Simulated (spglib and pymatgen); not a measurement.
Simulated powder pattern, Cu Kα1, λ = 1.54056 Å (kinematic, ideal powder, no thermal factors, no anomalous dispersion; the 14 strongest lines at most, above 1 %, up to 2θ = 90°):

```csv
2θ (°),I/Imax (%)
10.76,30
12.71,41
13.81,29
26.16,46
28.64,100
29.76,37
30.26,40
31.73,44
32.67,52
37.08,51
39.64,42
41.20,31
46.12,38
49.25,40
```

To which candidate does the pattern belong?
A) Er3CuGeS7, P6₃ (No. 173), a = b = 9.7737 Å, c = 5.8610 Å, α = β = 90.00°, γ = 120.00°
B) RbEr2Cu3S5, Cmcm (No. 63), a = 3.9331 Å, b = 13.9136 Å, c = 16.4334 Å, α = β = γ = 90.00°
C) Er3Tl2Cu5S8, Cm (No. 8), a = 13.8265 Å, b = 3.9082 Å, c = 14.4216 Å, α = γ = 90.00°, β = 111.26°
D) CsEr2Cu3S5, Cmcm (No. 63), a = 3.9456 Å, b = 14.0524 Å, c = 16.7025 Å, α = β = γ = 90.00°

B, RbEr2Cu3S5, Cmcm (No. 63), a = 3.9331 Å, b = 13.9136 Å, c = 16.4334 Å, α = β = γ = 90.00°

Other candidates: Er3CuGeS7, DFT-relaxed, Materials Project mp-555081; Er3Tl2Cu5S8, DFT-relaxed, Materials Project mp-1189719; CsEr2Cu3S5, DFT-relaxed, Materials Project mp-18540.

Structure: Materials Project mp-17344, relaxed with DFT. (spglib and pymatgen; tolerance 0.01 Å.)
